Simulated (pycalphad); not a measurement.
An equivalent pycalphad script:

```python
from pycalphad import Database, equilibrium, calculate, variables as v
import numpy as np
db = Database('COST507.tdb')
comps = ['AL', 'ZN', 'SN', 'VA']
phases = ['BCT_A5', 'FCC_A1', 'HCP_ZN', 'LIQUID']
eq = equilibrium(db, comps, phases, {v.X('ZN'): 0.0219, v.X('SN'): 0.0046, v.T: np.arange(1100, 349, -25), v.P: 101325, v.N: 1}, output=['HM', 'SM'])
```

All values are pycalphad results on the COST 507 light-alloy database (1999) (1 atm), not direct measurements. These are 1990s assessments: newer ones move some temperatures and phases. Phase fractions are per mole of atoms.

Results at three of the temperatures:

```
T = 775.00 K, P = 101325 Pa, N = 1 mol of atoms
G = -29582 J/mol, H = 13474 J/mol, S = 55.56 J/(mol K)  (SER reference)
chemical potentials (J/mol): Al -28952, Zn -52667, Sn -53018
phase             fraction      x(Al)      x(Zn)      x(Sn)
FCC_A1              0.9944     0.9773     0.0216     0.0011
LIQUID              0.0056     0.2969     0.0827     0.6204
```

```
T = 700.00 K, P = 101325 Pa, N = 1 mol of atoms
G = -25530 J/mol, H = 11199 J/mol, S = 52.47 J/(mol K)  (SER reference)
chemical potentials (J/mol): Al -24996, Zn -45105, Sn -45317
phase             fraction      x(Al)      x(Zn)      x(Sn)
FCC_A1              0.9949     0.9777     0.0216   0.000624
LIQUID              0.0051     0.1483     0.0749     0.7768
```

```
T = 475.00 K, P = 101325 Pa, N = 1 mol of atoms
G = -14892 J/mol, H = 4826 J/mol, S = 41.51 J/(mol K)  (SER reference)
chemical potentials (J/mol): Al -14638, Zn -23923, Sn -25588
phase             fraction      x(Al)      x(Zn)      x(Sn)
FCC_A1              0.9954     0.9780     0.0220   2.12e-05
BCT_A5              0.0046     0.0071     0.0029     0.9900
```

Changes of the phase set, refined by bisection:

```json
[
 {"T (K)": "922.1", "phases above": "LIQUID", "phases below": "FCC_A1 + LIQUID"},
 {"T (K)": "487.9", "phases above": "FCC_A1 + LIQUID", "phases below": "BCT_A5 + FCC_A1 + LIQUID"},
 {"T (K)": "487.7", "phases above": "BCT_A5 + FCC_A1 + LIQUID", "phases below": "BCT_A5 + FCC_A1"},
 {"T (K)": "387.5", "phases above": "BCT_A5 + FCC_A1", "phases below": "BCT_A5 + FCC_A1 + HCP_ZN"}
]
```

FCC_A1 is fcc; HCP_ZN is hcp (Zn); BCT_A5 is bct (Sn).
